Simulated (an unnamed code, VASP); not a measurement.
# Cross-check of Ca2AsF between VASP and the unnamed code, part 2 of 2

Aim: how closely do two programs agree when they are given the same cell, functional and k mesh? The cell is invented: As first built, before any earlier steps moved the atoms: it takes the Ca2NF structure with some of its atoms replaced by other elements, volume scaled by an estimate. It may not be a known or stable phase. The cell comes out of the VASP series on this material, whose earlier steps may have relaxed, scaled or displaced it; both programs get it as it stands.

VASP 6.6.1 and the unnamed code.

So far: Starting point; the unnamed code: relaxation of cell and atoms, revPBE; VASP: relaxation of cell and atoms, revPBE.

### Step 3. VASP: relaxation of cell and atoms, revPBE (continued)

Level of this step: revPBE; plane waves and PAW (As, Ca_sv, F); invented cell (VASP).

Numbers of over 12 decimals in the logs are rounded to 6 here.

Parts of OUTCAR (step 3):

```text
ion  position               nearest neighbor table
   1  0.000  0.000  0.000-   3 2.87   2 2.87   3 2.87   3 2.87   2 2.87   2 2.87
   2  0.251  0.251  0.251-   1 2.87   1 2.87   1 2.87
   3  0.749  0.749  0.749-   1 2.87   1 2.87   1 2.87
   4  0.500  0.500  0.500-

  LATTYP: Found a trigonal (rhomboedric) cell.
 ALAT       =     6.6362396972
 COS(alpha) =     0.7975564425

 Subroutine GETGRP returns: Found 12 space group operations
 (whereof 12 operations were pure point group operations)

The static configuration has the point symmetry D_3d.

 Found     32 irreducible k-points:

   k-points           NKPTS =     32   k-points in BZ     NKDIM =     32   number of bands    NBANDS=     22

   dimension x,y,z NGX =    50 NGY =   50 NGZ =   50
   dimension x,y,z NGXF=   100 NGYF=  100 NGZF=  100

   ENCUT  =  520.0 eV  38.22 Ry    6.18 a.u.  12.34 12.34 12.34*2*pi/ulx,y,z

   NELECT =      32.0000    total number of electrons

 k-points in reciprocal lattice and weights: Automatic mesh
   0.00000000  0.00000000  0.00000000       0.005
   0.16666667  0.00000000  0.00000000       0.028
   0.33333333  0.00000000  0.00000000       0.028
   0.50000000  0.00000000  0.00000000       0.014
   0.16666667  0.16666667  0.00000000       0.028
   0.33333333  0.16666667  0.00000000       0.056
   0.50000000  0.16666667  0.00000000       0.056
  -0.33333333  0.16666667 -0.00000000       0.056
  -0.16666667  0.16666667  0.00000000       0.028
[...]
-0.33333333  0.50000000  0.33333333       0.028
   0.50000000  0.50000000  0.50000000       0.005

 average (electrostatic) potential at core
       1 -49.9027       2 -47.0225       3 -47.0225       4 -77.2448

 E-fermi :   2.9738

 k-point     1 :       0.0000    0.0000    0.0000
  band No.  band energies     occupation
    ...
     12      -2.2115      2.00000
     13      -2.2115      2.00000
     14       1.2494      2.00000
     15       2.6822      2.00000
     16       2.6822      2.00000
     17       3.6069      0.00000
     18       5.6629      0.00000
     19       5.6629      0.00000
     20       6.2721      0.00000
     21       6.7325      0.00000
    ...

 k-point     2 :       0.1667    0.0000    0.0000
  band No.  band energies     occupation
    ...
     12      -2.2210      2.00000
     13      -2.2206      2.00000
     14       1.3025      2.00000
     15       1.8781      2.00000
     16       2.5733      2.00000
     17       4.0949      0.00000
     18       5.4717      0.00000
     19       6.0059      0.00000
     20       6.5129      0.00000
     21       6.6194      0.00000
    ...

 k-point     3 :       0.3333    0.0000    0.0000
  band No.  band energies     occupation
    ...
     12      -2.2407      2.00000
     13      -2.1243      2.00000
     14       0.9144      2.00000
     15       1.5090      2.00000
     16       2.3927      2.00000
     17       4.7064      0.00000
     18       5.1298      0.00000
     19       6.2824      0.00000
     20       6.7382      0.00000
     21       6.9703      0.00000
    ...

  Total        0.0046092      0.0046092     -0.0233593      0.0000000      0.0000000      0.0000000
  in kB        0.0774798      0.0774797     -0.3926645      0.0000000      0.0000000      0.0000000
  external PRESSURE =      -0.0792350 kB  Pullay stress =       0.0000000 kB

  energy-cutoff  :      520.00
  volume of cell :       95.31
      direct lattice vectors                 reciprocal lattice vectors
     2.111344234  1.218984939  6.172193983     0.236815954  0.136725780  0.054005648
    -2.111344234  1.218984939  6.172193983    -0.236815954  0.136725780  0.054005648
     0.000000000 -2.437969878  6.172193983     0.000000000 -0.273451560  0.054005648

 POSITION                                       TOTAL-FORCE (eV/Angst)
 -----------------------------------------------------------------------------------
      0.00000      0.00000      0.00000         0.000000     -0.000000     -0.000000
      0.00000      0.00000      4.64877         0.000000      0.000000     -0.008619
      0.00000      0.00000     13.86781         0.000000     -0.000000      0.008619
      0.00000      0.00000      9.25829         0.000000      0.000000     -0.000000
 -----------------------------------------------------------------------------------
    total drift:                                0.000000      0.000000     -0.000000

  FREE ENERGIE OF THE ION-ELECTRON SYSTEM (eV)
  ---------------------------------------------------
  free  energy   TOTEN  =       -17.2769927643 eV

  energy  without entropy=      -17.2769927643  energy(sigma->0) =      -17.27699276

 reached required accuracy - stopping structural energy minimisation

 total charge
# of ion       s       p       d       tot
------------------------------------------
    1        1.194   1.685   0.003   2.882
    2        2.041   5.845   0.247   8.133
    3        2.041   5.845   0.247   8.133
    4        1.736   4.314   0.000   6.051
--------------------------------------------------
tot          7.012  17.690   0.498  25.199

[... 3 further parts left out ...]
```

CONTCAR:

```
Ca2AsF
   1.00000000000000
     2.1113442340000002    1.2189849389000000    6.1721939828999997
    -2.1113442340000002    1.2189849389000000    6.1721939828999997
     0.0000000000000000   -2.4379698778000001    6.1721939828999997
  As              Ca              F
     1     2     1
Direct
     0.0000000000000000    0.0000000000000000    0.0000000000000000
     0.2510598240000022    0.2510598240000022    0.2510598240000022
     0.7489401759999978    0.7489401759999978    0.7489401759999978
     0.5000000000000000    0.5000000000000000    0.5000000000000000
```

The run keeps the 12 symmetry operations of its start, so it cannot find a distortion of lower symmetry.

### Step 4. Differences

Known differences besides the PAW data sets themselves: both relaxations stop at a tolerance, which leaves soft axes loose, and VASP keeps its plane-wave basis; the data sets hold 42 valence electrons in the unnamed code (default PAW (the set named soft_2) files) and 32 in VASP; the cutoff is 420 eV in the unnamed code and 520 eV in VASP; the unnamed code makes its cores anew for this functional, VASP keeps those of its PBE data sets; VASP leaves aspherical gradient terms in its spheres out (LASPH is not set), the unnamed code keeps them; the unnamed code adds a Pulay correction to the stress that steers its cell, VASP none. Total energies have different zeros and are not compared.

Compared:

```
                                         quantity  unnamed  VASP  difference
                                      volume (Å³)   95.14  95.31     -0.18 %
edge a after relaxation, in the typed setting (Å)   6.632  6.636     -0.06 %
```

The walks stopped with -0.02 GPa left in the unnamed code and -0.01 GPa in VASP; each walk ends within a tolerance, so the volume difference is uncertain by about these residues over the bulk modulus, most in soft cells.

### Step 5. Outcome

- difference in volume (relaxation of cell and atoms, revPBE): -0.18 %

**Reading.** The difference in volume is -0.18 % (relaxation of cell and atoms, revPBE), within the 1.2 % picked in this series as the mark of a large difference, as far as the stopping tolerances let one tell. Differences of this kind measure data sets and numerical settings, not the functional's error against experiment.

[Lines on the potential files, build, host, timing and source positions are cut from VASP's logs without a mark.]

[Logs are printed without paths, hosts, clocks, repeated set-up lines and the standing remarks that a program may print on its own settings, such as how far it seeks lower states.]

[Hosts, paths, dates, database ids (printed as entryN), source tags and the programs' standing remarks are cut or masked in the printed files.]
